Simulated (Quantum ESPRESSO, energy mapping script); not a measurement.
# CrAuS2: exchange couplings from total energies, part 3 of 3

How strongly do the moments of CrAuS2 couple under PBE+U (3.15 eV), QE, GBRV? The plan is to run several orders and fit a Heisenberg model.

PBE with U = 3.15 eV on Cr d, ortho-atomic projectors; plane waves, U on orthogonalised atomic orbitals unless named otherwise, collinear spin, no spin–orbit coupling.

So far. Step 8 (Run 6 (uncompensated ++−; cell C, 12 atoms)): The run ends ferrimagnetic, 15.05 meV a magnetic atom above the parallel order of its cell. Step 9 (Order 7: parallel, cell D of 8 atoms): The run ends ferromagnetic. For each magnetic atom its energy differs from the parallel run of the first cell by -0.03 meV, an error that one common reference would have brought in.

**10. Order 8: compensated +−, cell D of 8 atoms**

Level of this step: PBE with U = 3.15 eV on Cr d, ortho-atomic projectors, GBRV potentials (Quantum ESPRESSO).

This order reverses 4 of the 6 neighbours at 3.48 Å, 4 of the 6 neighbours at 6.03 Å and 0 of the 6 neighbours at 6.96 Å, counted for an average magnetic atom.

File pw.in:

```
&control
  calculation = 'scf'
  prefix = 'pw'
  outdir = './tmp/'
  pseudo_dir = './pseudo/'
  verbosity = 'low'
/
&system
  ibrav = 0
  nat = 8
  ntyp = 4
  ecutwfc = 45
  ecutrho = 360
  nbnd = 50
  occupations = 'smearing'
  smearing = 'fd'
  degauss = 0.00367493
  nspin = 2
  starting_magnetization(1) = 0.2143
  starting_magnetization(2) = -0.2143
/
&electrons
  conv_thr = 2.0e-08
  electron_maxstep = 120
  mixing_beta = 0.3
  mixing_mode = 'plain'
/
ATOMIC_SPECIES
  Cr1 51.9961 Cr.upf
  Cr2 51.9961 Cr.upf
  S 32.0600 S.upf
  Au 196.9666 Au.upf
CELL_PARAMETERS angstrom
  -1.74115000 3.01576026 0.00000000
  -5.22345000 -3.01576026 0.00000000
  1.74115000 1.00525342 7.15433333
ATOMIC_POSITIONS crystal
  Cr1 0.50000000 0.83326667 0.99980000
  Cr2 0.00000000 0.33326667 0.99980000
  S 0.50000000 0.44030000 0.82090000
  S 0.00000000 0.94030000 0.82090000
  S 0.50000000 0.22530000 0.17590000
  S 0.00000000 0.72530000 0.17590000
  Au 0.50000000 0.33270000 0.49810000
  Au 0.00000000 0.83270000 0.49810000
K_POINTS automatic
  7 4 4 0 0 0
HUBBARD {ortho-atomic}
U Cr1-3d 3.15
U Cr2-3d 3.15
```

Command:

```console
> OMP_NUM_THREADS=1 mpirun -n 4 pw.x -nk 4 -in pw.in > pw.out
```

The log of the run:

```text
[banner, memory and clock lines left out]
Program PWSCF v.7.5 starts
[...]
unit-cell volume          =    1014.0486 (a.u.)^3
     number of atoms/cell      =            8
[...]
number of electrons       =        74.00
     number of Kohn-Sham states=           50
     kinetic-energy cutoff     =      45.0000  Ry
     charge density cutoff     =     360.0000  Ry
[...]
The total energy is F=E-TS. E is the sum of the following terms:
     one-electron contribution =    -260.59370338 Ry
     hartree contribution      =     173.70888404 Ry
     xc contribution           =    -203.56100277 Ry
     ewald contribution        =    -387.19613032 Ry
     Hubbard energy            =       0.24506330 Ry
     total magnetization       =    -0.00 Bohr mag/cell
     absolute magnetization    =     6.93 Bohr mag/cell
     convergence has been achieved in  21 iterations
[key lines of the parts left out:]
!    total energy              =    -677.39688943 Ry
the Fermi energy is     9.6214 ev
```

It took 3.3 min on 4 MPI ranks of Arm Neoverse V2, shared host; peak memory 1.6 GiB; 13 min of CPU time.

The run ends antiferromagnetic, 22.97 meV a magnetic atom above the parallel order of its cell.

**11. Mapping onto a Heisenberg model**

Each energy difference is a sum of couplings weighted by the pairs that the order reverses. A few near shells are fitted to the differences by least squares. Energies are those extrapolated to zero occupation width, not the free energies F.

The orders that converged (zero: parallel moments in the same cell):

```
                      order  atoms  energy (meV a magnetic atom)  moments (μB)  moments kept as typed  opposed neighbours at 3.48, 6.03, 6.96 Å
         parallel in cell A      8                          0.00          2.85                    yes                                   0, 0, 0
   compensated +− in cell A      8                         22.97          2.80                    yes                                   4, 4, 0
         parallel in cell B     12                          0.00          2.85                    yes                                   0, 0, 0
uncompensated ++− in cell B     12                         10.80  2.81 to 2.83                    yes                             2.67, 4, 2.67
         parallel in cell C     12                          0.00          2.85                    yes                                   0, 0, 0
uncompensated ++− in cell C     12                         15.05  2.79 to 2.82                    yes                                   4, 0, 4
         parallel in cell D      8                          0.00          2.85                    yes                                   0, 0, 0
   compensated +− in cell D      8                         22.97          2.80                    yes                                   4, 4, 0
```

Fitted to E = −Σ J e·e over ordered pairs of unit vectors (J > 0 favours parallel moments):

```
 pair  distance (Å)  neighbours  J (meV)
Cr–Cr          3.48           6     2.77
Cr–Cr          6.03           6   0.0967
Cr–Cr          6.96           6   -0.893
```

These orders cannot tell some unfitted shells from fitted ones: the value at 3.48 Å holds J(3.48) + 2 J(9.21); other unfitted shells add to the values wholly or in part.

Adding the shell at 7.43 Å gives 2.8, 0.097, -0.89 and -2.2e-4 meV and a mean-field temperature of 93.0 K, an exact solve that tests nothing.

Limits of this fit: couplings between layers, chains or clusters are absent from the fit or under 2 % of the largest, so temperatures below mark short-range order.

In mean field these couplings order at 93.0 K, and give a Curie–Weiss temperature of 91.8 K.

**12. Finite temperature**

Mean field ignores fluctuations and overstates the ordering temperature, so the model is also sampled. The heat capacity peaks where order sets in.

Classical unit spins with these couplings on 10×10×10 copies of a cell that holds the lowest order (1000 spins), heat-bath sweeps, cooled from random directions, 904 sweeps to settle and 2712 measured at each temperature, averaged over 4 runs.

```
T (K)  heat capacity (k_B a spin)
 11.2                        1.06
 19.1                        1.04
 31.0                        1.14
 34.9                        1.14
 38.9                        1.15
 46.8                        1.07
 58.7                        0.87
 66.6                        0.82
 74.5                        0.68
 82.5                        0.66
 94.3                        0.50
  102                        0.46
```

The smoothed heat capacity has a broad peak at 35.5 K. Uncoupled layers or chains point independently, so no order parameter of the whole is shown.

**13. Outcome**

```
lowest order tried                                              : parallel
largest fitted value (a combination of shells), Cr–Cr at 3.48 Å : 2.77 meV
ordering temperature, mean field                                : 93.0 K
heat-capacity peak, Monte Carlo                                 : 35.5 K
```

In words: Of the orders tried, CrAuS2 prefers parallel moments under PBE+U (3.15 eV), QE, GBRV. How the layers stack magnetically is not fixed by these couplings. The model's best pattern is not among the orders that were run. The largest fitted value is 2.8 meV, at 3.48 Å. It is a combination of shells that these orders cannot split, so neither its size nor its sign can be laid on that pair alone. The orders also reverse pairs at 7.43 Å, which are not fitted, so the fitted values hold their part too. With 4 differences for 3 couplings the fit misses by 4.1e-4 meV at most, a small part of the spread. In the fitted orders moments change by up to 2.1 % against the parallel run of the same cell, so their size stays put. The fitted couplings above 2 % of the largest link the moments within layers only, where isotropic couplings give no order above 0 K. The peak at 35.5 K marks where short-range order sets in on this finite lattice; real ordering needs anisotropy or weaker couplings in the other directions.

[Logs and program files are shortened in this print: banners, set-up blocks, solver, clock and traceback lines can be left out without a mark of their own.]

[Logs are printed without paths, hosts, clocks, repeated set-up lines and the standing remarks that a program may print on its own settings, such as how far it seeks lower states.]

[Hosts, paths, dates, database ids (printed as entryN), source tags and the programs' standing remarks are cut or masked in the printed files.]

[Where a cell is said to come from a database of computed structures, the database is the Materials Project.]
